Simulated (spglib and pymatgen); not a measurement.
This cell was written in a non-standard basis with a shifted origin.

```
K2Si4O9
1.0
   -0.20208   -12.26386   -11.47322
    4.93890     0.00000     0.00000
   -0.13455    -8.34534     0.00000
K O Si
4 18 8
Direct
  0.34321   0.85783   0.77421
  0.82961   0.87859   0.81052
  0.13433   0.36383   0.33200
  0.62073   0.38459   0.36831
  0.97868   0.02499   0.86292
  0.57471   0.22718   0.08315
  0.57463   0.87016   0.31597
  0.98526   0.21743   0.27960
  0.62268   0.72773   0.93807
  0.55737   0.38076   0.80396
  0.38931   0.37226   0.82655
  0.85839   0.37790   0.21484
  0.91640   0.71934   0.36647
  0.38923   0.01524   0.05937
  0.10555   0.86452   0.92768
  0.11504   0.85309   0.23366
  0.84890   0.38933   0.90886
  0.40657   0.86166   0.33856
  0.76292   0.33543   0.63932
  0.04754   0.52308   0.77605
  0.34126   0.51469   0.20445
  0.20102   0.90699   0.50320
  0.08265   0.83192   0.77102
  0.03598   0.90511   0.20091
  0.41889   0.32756   0.96342
  0.33593   0.82629   0.27500
  0.92796   0.33731   0.94161
  0.54505   0.91486   0.17910
  0.62801   0.41613   0.86752
  0.88129   0.41050   0.37150
```

Problem. Determine the space group and list the independent atoms.

Solution. Triclinic, point group -1, Pearson symbol aP30; the primitive cell holds 30 atoms. Sites, in one of the equivalent choices of origin:

Space group P-1 (No. 2); a = 4.939 Å, b = 8.346 Å, c = 12.124 Å, α = 71.14°, β = 89.68°, γ = 89.08°

```json
[
 {"atom": "K", "site": "2i", "symmetry": "1", "x": "0.2574", "y": "0.4131", "z": "0.6524"},
 {"atom": "K", "site": "2i", "symmetry": "1", "x": "0.2366", "y": "0.9358", "z": "0.1388"},
 {"atom": "Si", "site": "2i", "symmetry": "1", "x": "0.7161", "y": "0.1837", "z": "0.5540"},
 {"atom": "Si", "site": "2i", "symmetry": "1", "x": "0.2051", "y": "0.4423", "z": "0.1460"},
 {"atom": "Si", "site": "2i", "symmetry": "1", "x": "0.2107", "y": "0.1996", "z": "0.3993"},
 {"atom": "Si", "site": "2i", "symmetry": "1", "x": "0.7064", "y": "0.6709", "z": "0.0631"},
 {"atom": "O", "site": "2i", "symmetry": "1", "x": "0.2858", "y": "0.3490", "z": "0.2810"},
 {"atom": "O", "site": "2i", "symmetry": "1", "x": "0.0981", "y": "0.7704", "z": "0.5656"},
 {"atom": "O", "site": "2i", "symmetry": "1", "x": "0.3940", "y": "0.6046", "z": "0.0927"},
 {"atom": "O", "site": "2i", "symmetry": "1", "x": "0.4038", "y": "0.2116", "z": "0.5033"},
 {"atom": "O", "site": "2i", "symmetry": "1", "x": "0.2405", "y": "0.3081", "z": "0.0754"},
 {"atom": "O", "site": "2i", "symmetry": "1", "x": "0.1065", "y": "0.4925", "z": "0.8593"},
 {"atom": "O", "site": "2i", "symmetry": "1", "x": "0.2433", "y": "0.0200", "z": "0.3764"},
 {"atom": "O", "site": "2i", "symmetry": "1", "x": "0.2319", "y": "0.7045", "z": "0.3669"},
 {"atom": "O", "site": "2i", "symmetry": "1", "x": "0.2490", "y": "0.1626", "z": "0.9073"}
]
```

Coordinates from mp-558603 of the Materials Project (computed, not measured). Analysis: spglib and pymatgen, 0.01 Å.
